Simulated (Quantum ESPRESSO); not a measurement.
**An isovalent swap in RbCl: field gradients**

Host, cell and atoms relaxed with PBE and no dispersion term (field gradients by PBE PAW (JTH datasets; density from pw.x of a modified build of Quantum ESPRESSO, gradients reconstructed from it by a script), 25 Ha, k-mesh 4×4×4 through Γ):

```json
[
 {"site": "Rb (atoms 1, 3, 5, 7)", "site symmetry": "m-3m", "Vzz (a.u.)": "0", "η_Q": "–", "∣C_Q∣ (MHz)": "0 (⁸⁵Rb)"},
 {"site": "Cl (atoms 2, 4, 6, 8)", "site symmetry": "m-3m", "Vzz (a.u.)": "0", "η_Q": "–", "∣C_Q∣ (MHz)": "0 (³⁵Cl)"}
]
```

Its cell: a = 6.707 Å, b = 6.707 Å, c = 6.707 Å, α = 90.00°, β = 90.00°, γ = 90.00°.

Changed cell (atom 1 is the new one; 25 Ha, k-mesh 4×4×4 through Γ):

```yaml
crystal:
  lattice:
    - [6.81846, 0.00000, 0.00000]
    - [0.00000, 6.81846, 0.00000]
    - [0.00000, 0.00000, 6.81846]
  atoms:
    - { symbol: Cs, position: [0.00000, 0.00000, 0.00000] }
    - { symbol: Cl, position: [0.50000, 0.00000, 0.00000] }
    - { symbol: Rb, position: [0.00000, 0.50000, 0.50000] }
    - { symbol: Cl, position: [0.50000, 0.50000, 0.50000] }
    - { symbol: Rb, position: [0.50000, 0.00000, 0.50000] }
    - { symbol: Cl, position: [0.00000, 0.00000, 0.50000] }
    - { symbol: Rb, position: [0.50000, 0.50000, 0.00000] }
    - { symbol: Cl, position: [0.00000, 0.50000, 0.00000] }
```
The cell was made here from a computed Materials Project entry: one of 4 Rb replaced by Cs, cell and atoms relaxed (PBE without dispersion, pw.x of Quantum ESPRESSO, symmetry kept). The parent is RbCl in Fm-3m. The swapped cell is a model, not a known phase. Stability against distortions was not tested.

Quadrupole moments taken as inputs (sizes, barn, from the tables of PySCF and pymatgen): ⁸⁵Rb 0.276, ³⁵Cl 0.0817, ¹³³Cs 0.00343.

Convention: |Vzz| is the largest principal value, η_Q = (Vxx − Vyy)/Vzz, |C_Q| = |eQVzz/h|. Cores are frozen. Against all-electron runs on small test molecules, this scheme's |Vzz| missed by −3 to −9 % on Cl. The structure is static (0 K, no zero-point motion).

**Question.** What do the sites of the changed cell show?

**Answer.** 
```
site                 distance to atom 1 (Å)  Vzz (a.u.)   η_Q  ∣C_Q∣ (MHz)
-------------------  ----------------------  ----------  ----  -----------
Cs (atom 1)                               –           0     –            0
Cl1 (atoms 2, 6, 8)                    3.41      -0.135  0.00         2.59
Rb (atoms 3, 5, 7)                     4.82  under 0.02     –    under 1.3
Cl2 (atom 4)                           5.90           0     –            0
```
The swap repeats in every cell, so this is an ordered compound and not a dilute impurity.
